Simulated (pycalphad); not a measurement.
CALPHAD calculation (pycalphad, COST 507 light-alloy database (1999)), 1 atm. The data set is of 1999 and partly superseded. Phase fractions are per mole of atoms. Diffusion is slow at the low end, where real alloys seldom reach equilibrium.

### Question
Give the equilibrium state of Al-18.95Zn (wt.%) at 350 K.

### Answer
fcc, fraction 0.924, with 3.1 Zn wt.%; hcp (Zn), fraction 0.076, with 99.97 Zn wt.%.

### Question
Give the equilibrium state of Al-18.95Zn (wt.%) at 875 K.

### Answer
fcc, fraction 0.790, with 14.9 Zn wt.%; liquid, fraction 0.210, with 32.6 Zn wt.%.
